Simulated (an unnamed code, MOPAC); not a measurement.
A family of related molecules: H2E=E'H2. All species are isolated molecules in the gas phase. One relaxed conformer stands for each flexible species; it need not be the lowest. Strings in code marks are SMILES.

Quantity: vertical ionisation energy (energy after one electron is removed minus that of the parent at the parent's geometry), in eV. The restricted reference of `[SiH2]=[SiH2]` is unstable towards unrestricted orbitals.

Level 1: frozen-core CCSD(T)/def2-TZVPP // CAM-B3LYP-D3(BJ)/def2-TZVP (unnamed code)
Level 2: frozen-core MP2/def2-TZVPP // CAM-B3LYP-D3(BJ)/def2-TZVP (unnamed code)
Level 3: minus the HOMO energy of PM6 // CAM-B3LYP-D3(BJ)/def2-TZVP (MOPAC)
Level 4: HF/def2-TZVPP // CAM-B3LYP-D3(BJ)/def2-TZVP (unnamed code)

```csv
species,level 2,level 3,level 4
`[NH2][GaH2]`,9.92,10.10,8.20
`BN`,11.44,10.90,9.67
`[SiH2]=[SiH2]`,8.00,7.24,6.81
```

What does level 1 give for each, and how far do the other levels lie from it on average?


- `[NH2][GaH2]`: 9.78
- `BN`: 11.33
- `[SiH2]=[SiH2]`: 8.12
Mean absolute difference from level 1, which has limits of its own, over these rows (drawn at random from the members that have all these levels): level 2 0.123 eV, level 3 0.54 eV, level 4 1.51 eV.
